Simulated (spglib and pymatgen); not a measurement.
Space group Pmmn, origin choice 1 (No. 59); a = 3.646 Å, b = 10.455 Å, c = 12.042 Å, α = β = γ = 90.00°

```json
[
 {"atom": "Lu", "site": "2b", "symmetry": "mm2", "x": "0.5000", "y": "0.0000", "z": "0.4774"},
 {"atom": "Lu", "site": "4e", "symmetry": "m..", "x": "0.5000", "y": "0.1809", "z": "0.2062"},
 {"atom": "Co", "site": "2a", "symmetry": "mm2", "x": "0.0000", "y": "0.0000", "z": "0.8398"},
 {"atom": "Co", "site": "2a", "symmetry": "mm2", "x": "0.0000", "y": "0.0000", "z": "0.2964"},
 {"atom": "Co", "site": "2b", "symmetry": "mm2", "x": "0.5000", "y": "0.0000", "z": "0.0125"},
 {"atom": "Co", "site": "4e", "symmetry": "m..", "x": "0.0000", "y": "0.1670", "z": "0.0052"},
 {"atom": "Co", "site": "4e", "symmetry": "m..", "x": "0.0000", "y": "0.2027", "z": "0.5690"},
 {"atom": "Co", "site": "4e", "symmetry": "m..", "x": "0.0000", "y": "0.3778", "z": "0.2911"},
 {"atom": "P", "site": "2a", "symmetry": "mm2", "x": "0.0000", "y": "0.0000", "z": "0.1173"},
 {"atom": "P", "site": "2a", "symmetry": "mm2", "x": "0.0000", "y": "0.0000", "z": "0.6539"},
 {"atom": "P", "site": "4e", "symmetry": "m..", "x": "0.0000", "y": "0.1872", "z": "0.3831"},
 {"atom": "P", "site": "4e", "symmetry": "m..", "x": "0.0000", "y": "0.3460", "z": "0.1087"}
]
```

Q: Expand the sites to the full conventional cell.

A: 36 atoms, in fractional coordinates:

```tsv
atom	x	y	z
Lu	0.0000	0.5000	0.5226
Lu	0.5000	0.0000	0.4774
Lu	0.0000	0.3191	0.7938
Lu	0.0000	0.6809	0.7938
Lu	0.5000	0.1809	0.2062
Lu	0.5000	0.8191	0.2062
Co	0.0000	0.0000	0.8398
Co	0.5000	0.5000	0.1602
Co	0.0000	0.0000	0.2964
Co	0.5000	0.5000	0.7036
Co	0.0000	0.5000	0.9875
Co	0.5000	0.0000	0.0125
Co	0.0000	0.1670	0.0052
Co	0.0000	0.8330	0.0052
Co	0.5000	0.3330	0.9948
Co	0.5000	0.6670	0.9948
Co	0.0000	0.2027	0.5690
Co	0.0000	0.7973	0.5690
Co	0.5000	0.2973	0.4310
Co	0.5000	0.7027	0.4310
Co	0.0000	0.3778	0.2911
Co	0.0000	0.6222	0.2911
Co	0.5000	0.1222	0.7089
Co	0.5000	0.8778	0.7089
P	0.0000	0.0000	0.1173
P	0.5000	0.5000	0.8827
P	0.0000	0.0000	0.6539
P	0.5000	0.5000	0.3461
P	0.0000	0.1872	0.3831
P	0.0000	0.8128	0.3831
P	0.5000	0.3128	0.6169
P	0.5000	0.6872	0.6169
P	0.0000	0.3460	0.1087
P	0.0000	0.6540	0.1087
P	0.5000	0.1540	0.8913
P	0.5000	0.8460	0.8913
```

Structure: Materials Project mp-1200073, relaxed with DFT. Worked out with spglib and pymatgen to 0.01 Å.
